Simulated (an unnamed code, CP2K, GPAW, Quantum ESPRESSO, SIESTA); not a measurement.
# Code comparison for ZrTi (P1, 2 atoms in the cell)

Self-consistent single point, at a second geometry (lattice scaled by 0.98). First geometry:

```yaml
crystal:
  lattice:
    - [3.11193, 0.00000, 0.00000]
    - [0.00000, 3.11193, 0.00000]
    - [0.00000, 0.00000, 4.19777]
  atoms:
    - { symbol: Zr, position: [0.50218, 0.50043, 0.51664] }
    - { symbol: Ti, position: [0.99782, 0.99957, 0.98336] }
```

Shared settings, as the unnamed code writes them: kpoints.mp_grid.grid = 8 8 6; scf.occupations.method = gaussian; scf.occupations.width = 0.0073 Ry. Potentials and cutoffs stand in the table.

| code | model | ΔF from the first geometry (meV/atom) | pressure (GPa) | largest force (eV/Å) | cutoff |
|---|---|---|---|---|---|
| SIESTA | LDA PW92, numerical atomic orbitals DZP, PseudoDojo LDA standard norm-conserving potentials (rewritten from UPF to PSML) | -41.5 | -2.41 | 0.761 | grid 350 Ry |
| Quantum ESPRESSO | LDA (PZ), GBRV 1.5 ultrasoft (LDA) pseudopotentials | -30.1 | -1.06 | 0.736 | 50 Ry |
| unnamed code | LDA (PW92), PAW files made with PBE | -30.4 | -1.09 | 0.732 | default |
| CP2K | LDA (Pade form), GPW, TZVP-MOLOPT-SR-GTH basis, GTH-PADE potentials (GTH_POTENTIALS) | -28.7 | -0.81 | 0.753 | grid 600 Ry |
| GPAW | LDA (Perdew-Wang 92), GPAW PAW datasets LDA (gpaw-data 1.0.1) | -30.4 | -1.26 | 0.727 | 800 eV |

On the unnamed code's run: spin polarisation is off.

The spread over the programs that give each value: ΔF from the first geometry within 12.8 meV/atom; pressure within 1.60 GPa; largest force within 0.034 eV/Å.

SIESTA and CP2K use small atom-centred bases, whose incompleteness enters pressures, forces and empty levels differently from a plane-wave cutoff. The unnamed code's pressure is given at a fixed set of plane waves, as the other plane-wave codes print theirs. The same LDA comes in different parametrisations, which differ slightly. In the pressure, SIESTA (by 1.32) lies more than 1 GPa from the median of the plane-wave programs.

The starting cell comes from a database of computed structures (which also holds hypothetical and non-ambient phases and stackings), without a prior relaxation at this level. Its atoms were displaced at random from the sites of space group no. 123. For this run, on top of that: lattice scaled by 0.98.

Left out of this page: Elk (not drawn, or without a comparable value).

Keys are those of the unnamed code.
